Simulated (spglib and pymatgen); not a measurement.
**TbAgSn: a form to analyse**

```
CELL_PARAMETERS angstrom
      4.70786     0.00000     0.00000
     -2.35393     4.07713     0.00000
      0.00000     0.00000     7.44429
ATOMIC_POSITIONS crystal
  Tb 0.00000 0.00000 0.72591
  Tb 0.00000 0.00000 0.22591
  Ag 0.66667 0.33333 0.54034
  Ag 0.33333 0.66667 0.04034
  Sn 0.33333 0.66667 0.44575
  Sn 0.66667 0.33333 0.94575
```

Give the reciprocal lattice vectors (with 2π) and the volume of the Brillouin zone.

rows in 1/Å:
```
1.3346  0.7705  0.0000
0.0000  1.5411  0.0000
0.0000  0.0000  0.8440
```

Zone volume 1.736 Å⁻³.

Reduce the Γ-centred 12×12×6 Monkhorst–Pack mesh by symmetry and time reversal: how many points are left?

76 of 864.

Structure: Materials Project mp-31422, relaxed with DFT. Analysis: spglib and pymatgen, 0.01 Å.
